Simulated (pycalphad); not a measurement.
All values are pycalphad results on the COST 507 light-alloy database (1999) (1 atm), not direct measurements. These are 1990s assessments: newer ones move some temperatures and phases. Amounts are mole fractions of atoms.

Give the equilibrium state of Sn-66.13Zn (wt.%) at 490 K.


```
T = 490.00 K, P = 101325 Pa, N = 1 mol of atoms
G = -22881 J/mol, H = 7445 J/mol, S = 61.89 J/(mol K)  (SER reference)
chemical potentials (J/mol): Sn -26937, Zn -21737
phase             fraction      x(Sn)      x(Zn)
HCP_ZN              0.7366   0.000618     0.9994
LIQUID              0.2634     0.8336     0.1664
```

Give the equilibrium state of Sn-66.13Zn (wt.%) at 450 K.


```
T = 450.00 K, P = 101325 Pa, N = 1 mol of atoms
G = -20560 J/mol, H = 4053 J/mol, S = 54.70 J/(mol K)  (SER reference)
chemical potentials (J/mol): Sn -23979, Zn -19596
phase             fraction      x(Sn)      x(Zn)
HCP_ZN              0.7791     0.0003     0.9997
BCT_A5              0.2209     0.9948     0.0052
```

HCP_ZN is hcp (Zn); BCT_A5 is bct (Sn).
